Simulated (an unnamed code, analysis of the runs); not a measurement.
# imidazolate, between Cu atomic chains

Wanted: the relaxed junction, T(E), conductance and thermopower.

Main program and level: unnamed code; DFT PBE, plane waves, PAW; relaxation of a junction, electrodes held but for their tips, in the first sound run; inputs show where later runs differ.

Most raw output is cut from this account.

## 1. The starting structure

The cell holds 20 atoms: 12 Cu, 2 N, 3 C and 3 H. Cell: a = 10.470 Å, b = 7.000 Å, c = 31.418 Å, α = 90.0°, β = 90.0°, γ = 90.0°. Electrodes: Cu atomic chain; the apex atoms were set 6.118 Å apart; the free molecule is c1c[nH]cn1. Regions: lower lead, 6 atoms (6 Cu); bridge, 8 atoms (2 N, 3 C and 3 H); upper lead, 6 atoms (6 Cu). Vacuum lies along a and b. The structure is stacked along c, and the current runs across the ab planes.

## 2. Relaxing the junction

The bridge and the electrodes' tips relax, while 8 atoms stay at the lead's spacing, so that the ends still repeat as a lead. A lower cutoff serves here, since only the geometry is wanted.

File input.yaml:

```yaml
crystal:
  lattice:
    - [10.47, 0.0, 0.0]
    - [0.0, 7.0, 0.0]
    - [0.0, 0.0, 31.4178653107]
  atoms:
    - { symbol: Cu, position: [0.421448811, 0.500000079, 0.0] }
    - { symbol: Cu, position: [0.421448811, 0.500000079, 0.073206756] }
    - { symbol: Cu, position: [0.421448811, 0.500000079, 0.146413512] }
    - { symbol: Cu, position: [0.421448811, 0.500000079, 0.219620268] }
    - { symbol: Cu, position: [0.421448811, 0.500000079, 0.292827024] }
    - { symbol: Cu, position: [0.421448811, 0.500000079, 0.36603378] }
    - { symbol: "N", position: [0.486447974, 0.500000092, 0.424501789] }
    - { symbol: C, position: [0.413873874, 0.500000034, 0.460630997] }
    - { symbol: "N", position: [0.485314126, 0.500000047, 0.494981113] }
    - { symbol: C, position: [0.608804605, 0.500000035, 0.480475824] }
    - { symbol: C, position: [0.611792318, 0.500000146, 0.436731321] }
    - { symbol: H, position: [0.310569336, 0.499999993, 0.459913164] }
    - { symbol: H, position: [0.68881103, 0.499999854, 0.502293444] }
    - { symbol: H, position: [0.689430664, 0.50000012, 0.414080588] }
    - { symbol: Cu, position: [0.421448811, 0.500000079, 0.560759464] }
    - { symbol: Cu, position: [0.421448811, 0.500000079, 0.63396622] }
    - { symbol: Cu, position: [0.421448811, 0.500000079, 0.707172976] }
    - { symbol: Cu, position: [0.421448811, 0.500000079, 0.780379732] }
    - { symbol: Cu, position: [0.421448811, 0.500000079, 0.853586488] }
    - { symbol: Cu, position: [0.421448811, 0.500000079, 0.926793244] }
kpoints:
  mp_grid: { grid: [1, 1, 1] }
scf:
  occupations: { method: fermi_dirac, width: 0.1 }
hamiltonian:
  xc: pbe
relax:
  constraints: [{ sites: [0, 1, 2, 3, 16, 17, 18, 19] }]
  f_tol: 0.07
  max_steps: 30
basis:
  ecutwfc: "340 eV"
```

Started as:

```console
> dft run input.yaml --threads 8 --pin off --max-ram 16384MiB --backend cpu --events-out ev --progress --plain --runs-dir out
```

Wall time 63 s (8 threads of Intel Xeon Platinum 8488C (Sapphire Rapids), shared host); peak memory 1.4 GiB; 6.2 min of CPU time.

This run has no spin polarisation although its electron count is odd.

Step by step:

```tsv
step	energy less that of the first step (eV)	largest force component (eV/Å)
1	0.0000	2.2617
2	-0.2773	1.5062
3	-0.1837	3.1765
4	-0.4206	0.2747
5	-0.4518	0.1853
6	-0.5026	0.1776
7	-0.5601	0.0896
8	-0.5811	0.2793
9	-0.5835	0.0408
10	-0.5835	0.0408
```

Relaxation step 3 was tried and not accepted.

Forces are held to the 2 operations that the run works with; a distortion that breaks them can't arise in this run.

The atoms that moved most (Å):

```tsv
atom	dx	dy	dz	length
Cu5	0.738	0.000	0.022	0.739
Cu16	0.729	0.000	-0.029	0.730
Cu15	0.185	0.000	-0.064	0.195
Cu6	0.186	0.000	0.053	0.193
H14	-0.065	0.000	0.164	0.177
C11	-0.087	0.000	0.146	0.170
H13	-0.057	0.000	0.151	0.161
C10	-0.055	0.000	0.144	0.154
```

Numbers from this step:

| Property | Result |
| --- | --- |
| energy at zero smearing | -81047.1351 eV |

The largest force component on a free atom ends at 0.041 eV/Å, under the limit of 0.07. The apex atoms end 6.00 Å apart, and their nearest bridge atoms lie at 1.92 Å (Cu–N) and 1.92 Å (Cu–N).

## 3. Transmission, functional PBE

This step: DFT PBE, plane waves, PAW; transmission of a junction between electrodes (unnamed code).

The cell is now read as a scatterer between two semi-infinite leads, named by two sites one period apart. The scattering states in its self-consistent potential are matched to the leads' states at each energy. One point across is taken, as for a wire in vacuum.

File input.yaml:

```yaml
crystal:
  lattice:
    - [10.47, 0.0, 0.0]
    - [0.0, 7.0, 0.0]
    - [0.0, 0.0, 31.4178653107]
  atoms:
    - { symbol: Cu, position: [0.421448811, 0.5, 0.0] }
    - { symbol: Cu, position: [0.421448811, 0.5, 0.073206756] }
    - { symbol: Cu, position: [0.421448811, 0.5, 0.146413512] }
    - { symbol: Cu, position: [0.421448811, 0.5, 0.219620268] }
    - { symbol: Cu, position: [0.4919746448, 0.5, 0.2935237251] }
    - { symbol: Cu, position: [0.4391678123, 0.5, 0.3677213334] }
    - { symbol: "N", position: [0.4779874185, 0.5, 0.4273400608] }
    - { symbol: C, position: [0.4060656616, 0.5, 0.4632374109] }
    - { symbol: "N", position: [0.4780760155, 0.5, 0.499119821] }
    - { symbol: C, position: [0.6035146812, 0.5, 0.4850555703] }
    - { symbol: C, position: [0.6034645116, 0.5, 0.4413750342] }
    - { symbol: H, position: [0.3023327207, 0.5, 0.4632455014] }
    - { symbol: H, position: [0.6833367842, 0.5, 0.5070869854] }
    - { symbol: H, position: [0.6832209872, 0.5, 0.4193127439] }
    - { symbol: Cu, position: [0.4391042159, 0.5, 0.5587362555] }
    - { symbol: Cu, position: [0.4910789981, 0.5, 0.6330550498] }
    - { symbol: Cu, position: [0.421448811, 0.5, 0.707172976] }
    - { symbol: Cu, position: [0.421448811, 0.5, 0.780379732] }
    - { symbol: Cu, position: [0.421448811, 0.5, 0.853586488] }
    - { symbol: Cu, position: [0.421448811, 0.5, 0.926793244] }
kpoints:
  mp_grid: { grid: [1, 1, 3] }
scf:
  occupations: { method: fermi_dirac, width: 0.05 }
hamiltonian:
  xc: pbe
output:
  transmission:
    leads: [[19, 0]]
    e_range: [-2.0, 2.0]
    de: 0.035
    kmesh: [1, 1]
    reduced_basis: true
  dos: { projected: true, e_range: [-5, 4] }
  write_potential: true
  write_density: true
  volumetric_format: npy
  elf: true
```

It took 73 s on 8 threads; peak memory 3.3 GiB.

This step gave:

```yaml
energy_at_zero_smearing: -81047.7109 eV
transmission_at_the_energy_nearest_the_fermi_level_one_spin: 0.07880
channels_at_the_energy_nearest_the_fermi_level_one_spin: 1
step_of_the_lead_s_hamiltonian: 38.8 meV
conductance_of_the_lead_as_this_run_defines_it: 1.189 G₀
conductance_of_the_junction: 0.08023 G₀
```

The transmission, one spin by energy, zero at the Fermi level:

```tsv
energy (eV)	transmission, one spin
-2.00	0.00634
-1.90	0.00541
-1.79	0.00357
-1.69	0.00148
-1.58	6.7e-4
-1.48	0.00105
-1.37	0.0943
-1.23	1.23
-1.16	1.78
-1.12	1.51
-1.02	0.781
-0.92	1.10
-0.88	1.50
-0.81	0.219
-0.70	0.207
-0.67	0.407
-0.60	0.118
-0.49	0.924
-0.42	1.09
-0.39	0.935
-0.28	0.188
-0.18	0.136
-0.07	0.104
-0.01	0.0788
0.07	0.0686
0.17	0.0571
0.28	0.0486
0.38	0.0424
0.48	0.0378
0.59	0.0344
0.69	0.0321
0.80	0.0305
0.91	0.0296
1.01	0.0293
1.11	0.0294
1.22	0.0300
1.36	0.0314
1.47	0.0328
1.57	0.0345
1.68	0.0363
1.78	0.0382
1.89	0.0402
1.99	0.0419
```

Open channels of the lead, one spin against energy, zero at the Fermi level:

```tsv
energy (eV)	open channels of the lead, one spin
-2.000	1
-1.895	1
-1.790	1
-1.685	3
-1.615	3
-1.510	3
-1.405	3
-1.300	3
-1.195	3
-1.090	3
-0.985	4
-0.915	4
-0.810	6
-0.705	6
-0.600	6
-0.495	6
-0.390	4
-0.285	4
-0.215	4
-0.110	3
-0.005	1
0.100	1
0.205	1
0.310	1
0.415	1
0.485	1
0.590	1
0.695	1
0.800	1
0.905	1
1.010	1
1.115	1
1.185	1
1.290	1
1.395	1
1.500	1
1.605	1
1.710	1
1.815	1
1.885	1
```

Projected DOS an atom over height of the atomic layer and energy from the Fermi level.  broadened by a Gaussian of 0.15 eV, since few k-points sample the long cell.

Ten even steps from '0' (0.0 states/eV) to '9' (10.8 states/eV), each cell a mean:
```
00000000000000000
00000000000000000
00000000000000000
00000000000000000
00000000000000000
33433100000133433
75879400000498857
99898900000989899
45344900000944354
22233300000333222
23211100000111232
11000000000000011
00000000000000000
00000000000000000
00000000000000000
00000000000000000
00000000000000000
00000000000000000
00000000000000000
00000000010000000
00000000000000000
00000000000000000
```
Columns: height of the atomic layer (Å) from 0 to 29.1 (not evenly spaced); rows upwards: energy from the Fermi level (eV) from -4.97 to 1.47.

Electrostatic potential energy in the ca plane at fractional y = 0.500, with atoms of Cu and N and C and H within 0.2 Å of it. With pseudopotentials it is smooth inside the atoms' cores, unlike the true potential.

Ten even steps from '0' (-55 eV) to '9' (2 eV), each cell a mean:
```
99999999999999999999999999999999999999999999
99999999999999999999999999999999999999999999
99999999999999999999999999999999999999999999
99999999999999999999999999999999999999999999
99999999999999999999999999999999999999999999
99999999999999999999999999999999999999999999
99999999999999999999768999996799999999999999
99999999999999999999516788772389999999999999
99999999999999999999851145114799999999999999
99999999988999999999950023004899999999988999
99999999743589999999863366336899999998634689
99877898400058875578611588611488656897100379
88422588400168720047400355400275101687200378
86100278753588610027743300343684000588634788
87300389999999842268998500389997323799999998
99766899999999988899999854799999888999999999
99999999999999999999999842899999999999999999
99999999999999999999999977999999999999999999
99999999999999999999999999999999999999999999
99999999999999999999999999999999999999999999
99999999999999999999999999999999999999999999
99999999999999999999999999999999999999999999
99999999999999999999999999999999999999999999
99999999999999999999999999999999999999999999
```
Columns run along c (16.0 Å, from fractional 0.18 to 0.69 of the cell; values clipped at the 3rd and 97th percentile), rows up along a (10.5 Å). Atoms in or near the plane, at fractional coordinates: Cu at (0.22, 0.42), Cu at (0.29, 0.49), Cu at (0.37, 0.44), N at (0.43, 0.48), C at (0.46, 0.41), N at (0.50, 0.48), C at (0.49, 0.60), C at (0.44, 0.60), H at (0.46, 0.30), H at (0.51, 0.68), H at (0.42, 0.68), Cu at (0.56, 0.44), Cu at (0.63, 0.49).

ELF in the ca plane at fractional y = 0.500, with atoms of Cu and N and C and H within 0.2 Å of it. It is the smooth field of the valence electrons, not physical close to the nuclei.

Ten even steps from '0' (0.00 × 1e-1) to '9' (9.97 × 1e-1), each cell a mean:
```
00000000000000000000000000000000000000000000
00000000000000000000000000000000000000000000
00000000000000000000000000000000000000000000
00000000000000000000000110000000110000000000
00000000000000000000003675100014664100000000
00000000000000000000017999510048998300000000
00000000000011110000028999720169999300000111
00000000000111111000017999854479998200001111
11100000001112211110002798558648984000111122
11111111111111111121100145148514520001111111
22222211221112211222111257754468631112221122
11122211122126621222212665641365662122221257
23212123312126622214532772564662682254212256
58422148621222222115841586862586762376212222
35312125411222223112321243443453431232113321
12122112111222233111111100489951011111112322
11222211111112222111111001799981001111111222
12221111111001111001110001799982000111101111
11111111100000000000000000699971000000000000
00000000000000000000000000267630000000000000
00000000000000000000000000012100000000000000
00000000000000000000000000000000000000000000
00000000000000000000000000000000000000000000
00000000000000000000000000000000000000000000
```
Columns run along c (16.0 Å, from fractional 0.14 to 0.65 of the cell), rows up along a (10.5 Å). Atoms in or near the plane, at fractional coordinates: Cu at (0.15, 0.42), Cu at (0.22, 0.42), Cu at (0.29, 0.49), Cu at (0.37, 0.44), N at (0.43, 0.48), C at (0.46, 0.41), N at (0.50, 0.48), C at (0.49, 0.60), C at (0.44, 0.60), H at (0.46, 0.30), H at (0.51, 0.68), H at (0.42, 0.68), Cu at (0.56, 0.44), Cu at (0.63, 0.49).

Valence density in the ca plane at fractional y = 0.500, with atoms of Cu and N and C and H within 0.2 Å of it. It is the smooth field of the valence electrons, not physical close to the nuclei.

Ten steps, logarithmic in the rise over the least value, from '0' (0 e/Å³) to '9' (45 e/Å³), each cell a mean:
```
00000000000000000000000000000000000000000000
00000000000000000000000000000000000000000000
00000000000000000000000000000000000000000000
00000000000000000000000000000000000000000000
00000000000000000000000000000000000000000000
00000000000000000000000000000000000000000000
00000000000000000000111000011100000000000000
00000000000000000000232211123210000000000000
00000000000000000000133333333200000000000000
00000000001000000000123333332100000000000000
00000000145310000000123322333100000000244200
00111101379721123311244311244311232102598510
11366311379621258742344322344423786212598511
12699511134311269952233333333213897311244211
11477410000000135521011233211102464100000000
00122100000000001100000133200000110000000000
00000000000000000000000123100000000000000000
00000000000000000000000011000000000000000000
00000000000000000000000000000000000000000000
00000000000000000000000000000000000000000000
00000000000000000000000000000000000000000000
00000000000000000000000000000000000000000000
00000000000000000000000000000000000000000000
00000000000000000000000000000000000000000000
```
Columns run along c (16.0 Å, from fractional 0.18 to 0.69 of the cell), rows up along a (10.5 Å). Atoms in or near the plane, at fractional coordinates: Cu at (0.22, 0.42), Cu at (0.29, 0.49), Cu at (0.37, 0.44), N at (0.43, 0.48), C at (0.46, 0.41), N at (0.50, 0.48), C at (0.49, 0.60), C at (0.44, 0.60), H at (0.46, 0.30), H at (0.51, 0.68), H at (0.42, 0.68), Cu at (0.56, 0.44), Cu at (0.63, 0.49).

By hand: the program gives 8.4817 × 10^12 S/m² over the cell's cross-section of 73.29 Å² = 7.329 × 10^-19 m², so one cell conducts 6.216 × 10^-6 S. Divided by G0 = 2e²/h = 7.748 × 10^-5 S this is 0.0802 G0, a resistance of 161 kΩ.

The conductance is 0.0802 G₀, with 1 channel a spin open in the lead. The lead alone conducts 1.19 G₀, not 1, since a band edge lies within the thermal window. The value hangs on where a semilocal functional puts the molecule's levels, which is known only roughly. The lead's Hamiltonian steps by 38.8 meV, which the program calls too much for a lead. The largest term of the program's error estimate is 22 %.

## 4. Landauer integrals

This step: Landauer integrals over the computed T(E), interpolated linearly between its energies (analysis of the runs above).

Conductance and thermopower are moments of T(E) over the thermal window; sliding the window along E stands for a gate that leaves T(E) rigid.

This step gave:

| Property | Result |
| --- | --- |
| conductance at 300 K, interpolated from T(E) | 0.08061 G₀ |
| thermopower at 300 K | 22.27 μV/K |
| Lorenz number over L0 | 1.079 |

T(E) held rigid; rough near sharp steps of T(E). Table of conductance at 300 K by shift of the leads' level:

```tsv
shift of the leads' level (eV)	conductance at 300 K (G₀)
-1.50	0.00515
-1.40	0.136
-1.35	0.446
-1.25	1.13
-1.15	1.53
-1.05	0.999
-1.00	0.847
-0.90	1.06
-0.80	0.419
-0.75	0.229
-0.65	0.241
-0.55	0.469
-0.50	0.645
-0.40	0.734
-0.30	0.284
-0.20	0.147
-0.15	0.136
-0.05	0.0967
0.05	0.0714
0.10	0.0648
0.20	0.0547
0.30	0.0472
0.35	0.0442
0.45	0.0393
0.55	0.0357
0.65	0.0331
0.70	0.0321
0.80	0.0306
0.90	0.0297
0.95	0.0295
1.05	0.0293
1.15	0.0296
1.20	0.0299
1.30	0.0308
1.40	0.0319
1.50	0.0334
1.55	0.0341
1.65	0.0359
```

T(E) held rigid; rough near sharp steps of T(E). The thermopower at 300 K by shift of the leads' level:

shift of the leads' level (eV), thermopower at 300 K (μV/K) and a bar from the least value:
```
    -1.50       -414 
    -1.35       -118 ##################
    -1.20        -22 ########################
    -1.05         32 ###########################
    -0.90          1 #########################
    -0.75         53 ############################
    -0.60        -62 #####################
    -0.45        -15 ########################
    -0.30         82 ##############################
    -0.15         14 ##########################
     0.00         22 ##########################
     0.15         13 ##########################
     0.30         10 ##########################
     0.45          8 ##########################
     0.60          6 #########################
     0.75          3 #########################
     0.90          1 #########################
     1.05          0 #########################
     1.20         -2 #########################
     1.35         -3 #########################
     1.50         -3 #########################
     1.65         -4 #########################
```

The two levels move by half the bias each and T(E) is held rigid. Current from the zero-bias T(E) against bias:

```tsv
bias (V)	current from the zero-bias T(E) (μA)
0.000	0
0.100	0.633
0.200	1.32
0.300	2.06
0.400	2.82
0.500	3.65
0.600	4.70
0.700	6.38
0.800	9.02
0.900	12.0
1.000	14.7
1.100	17.0
1.200	18.5
1.300	19.6
1.400	20.6
1.500	21.6
1.600	22.9
1.700	25.5
1.800	29.4
1.900	33.4
2.000	36.8
```

By hand, Mott's formula: S = −(π²k²T/3e) d ln T/dE, and π²k²T/3e = 7.33 μV/K × eV at 300 K. The computed T is 0.104 at -0.075 eV and 0.0686 at +0.065 eV, so d ln T/dE ≈ -2.99 per eV and S ≈ 21.9 μV/K, against 22.3 from the integrals.

The thermopower is 22.3 μV/K. The Lorenz ratio is 1.08, where the Wiedemann-Franz law gives 1. These values rest on a semilocal level alignment and on the mesh across the current. Moving the level by up to 0.1 eV either way gives 14 to 30 μV/K.

(Continued in part 2 of 2.)

[Logs are printed without paths, hosts, clocks, repeated set-up lines and the standing remarks that a program may print on its own settings, such as how far it seeks lower states.]

[Hosts, paths, dates, database ids (printed as entryN), source tags and the programs' standing remarks are cut or masked in the printed files.]
